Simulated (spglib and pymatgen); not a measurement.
Space group Pnnm (No. 58); a = 9.784 Å, b = 9.909 Å, c = 7.558 Å, α = β = γ = 90.00°

```json
[
 {"atom": "Rb", "site": "4g", "symmetry": "..m", "x": "0.2318", "y": "0.2590", "z": "0.0000"},
 {"atom": "Rb", "site": "4f", "symmetry": "..2", "x": "0.5000", "y": "0.0000", "z": "0.2451"},
 {"atom": "Na", "site": "8h", "symmetry": "1", "x": "0.4820", "y": "0.3535", "z": "0.2474"},
 {"atom": "Na", "site": "4g", "symmetry": "..m", "x": "0.7657", "y": "0.0810", "z": "0.0000"},
 {"atom": "In", "site": "4g", "symmetry": "..m", "x": "0.2244", "y": "0.1279", "z": "0.5000"},
 {"atom": "O", "site": "4g", "symmetry": "..m", "x": "0.0822", "y": "0.7255", "z": "0.0000"},
 {"atom": "O", "site": "8h", "symmetry": "1", "x": "0.1932", "y": "0.0183", "z": "0.2657"},
 {"atom": "O", "site": "4g", "symmetry": "..m", "x": "0.5644", "y": "0.2252", "z": "0.0000"}
]
```

Problem. Do the factor-group analysis of the Γ-point phonons.

Solution. Point group mmm, 40 atoms in the primitive cell, 120 modes. Γ = 17Ag + 17B1g + 13B2g + 13B3g + 12Au + 12B1u + 18B2u + 18B3u. Acoustic: B1u + B2u + B3u. IR active: 11B1u + 17B2u + 17B3u. Raman active: 17Ag + 17B1g + 13B2g + 13B3g. Silent: 12Au. (Labels as in phonopy's character tables, standard setting.)

Structure: Materials Project mp-504851, relaxed with DFT. (spglib and pymatgen; tolerance 0.01 Å.)
